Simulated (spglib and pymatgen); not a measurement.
# Hf2Zn: one structure

A powder of Hf2Zn is tetragonal.

Simulated powder pattern, Mo Kα, λ = 0.71073 Å (kinematic, ideal powder, no thermal factors, no anomalous dispersion; the 18 strongest lines at most, above 1 %, up to 2θ = 45°):

| 2θ (°) | I/Imax (%) |
|---|---|
| 7.27 | 5.1 |
| 13.17 | 15 |
| 14.58 | 5.3 |
| 16.74 | 100 |
| 17.93 | 43 |
| 21.94 | 12 |
| 23.19 | 6.7 |
| 25.47 | 16 |
| 28.48 | 22 |
| 28.70 | 5.5 |
| 30.64 | 37 |
| 33.86 | 13 |
| 35.64 | 9.7 |
| 36.33 | 5.4 |
| 40.25 | 7.5 |
| 40.79 | 7.3 |
| 42.84 | 5.7 |
| 44.31 | 9.2 |

### Question
What lattice and cell parameters give these lines?

### Answer
Centring I, a = b = 3.2245 Å, c = 11.2033 Å, α = β = γ = 90.00°. Lines: 7.27° (002), 13.17° (101), 14.58° (004), 16.74° (103), 17.93° (110), 21.94° (006), 23.19° (114), 25.47° (200), 28.48° (116), 28.70° (107), 30.64° (213), 33.86° (206), 35.64° (109), 36.33° (220), 40.25° (303), 40.79° (310), 42.84° (226), 44.31° (219). The structure behind the pattern has space group I4/mmm (No. 139); the lines alone need not fix it.

Structure: Materials Project mp-1014231, relaxed with DFT. By spglib and pymatgen, symprec 0.01 Å.
